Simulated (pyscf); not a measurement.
HO–SiH₂–OH (SMILES O[SiH2]O) + H₂S (SMILES S) → HO–SiH(OH)–SH (SMILES O[SiH](O)S) + H₂ (SMILES [H][H]) (four-centre exchange; singlet surface; H–Si, H–S broken, S–Si, H–H formed). PySCF, gas phase, ωB97X-D3(BJ)/def2-SVP geometries. Energies in eV from the separated reactants.

| level | barrier | reaction energy |
|---|---|---|
| ωB97X-D3(BJ)/def2-TZVP | 1.76 | -0.62 |
| PBE/def2-TZVP | … | … |
| PBE0-D3(BJ)/def2-TZVP | 1.57 | -0.55 |
| M06-2X/def2-TZVP | 1.82 | -0.56 |
| ωB97M-D3(BJ)/def2-TZVP | … | -0.49 |
| HF/def2-TZVP | 2.84 | -0.27 |

Some entries are withheld; supply them.


- PBE/def2-TZVP, barrier: 1.47
- PBE/def2-TZVP, reaction energy: -0.52
- ωB97M-D3(BJ)/def2-TZVP, barrier: 1.84

The functionals in the table span 0.37 eV in this barrier, from PBE to ωB97M-D3(BJ)/def2-TZVP. One saddle was located; it need not be the lowest between these sides.
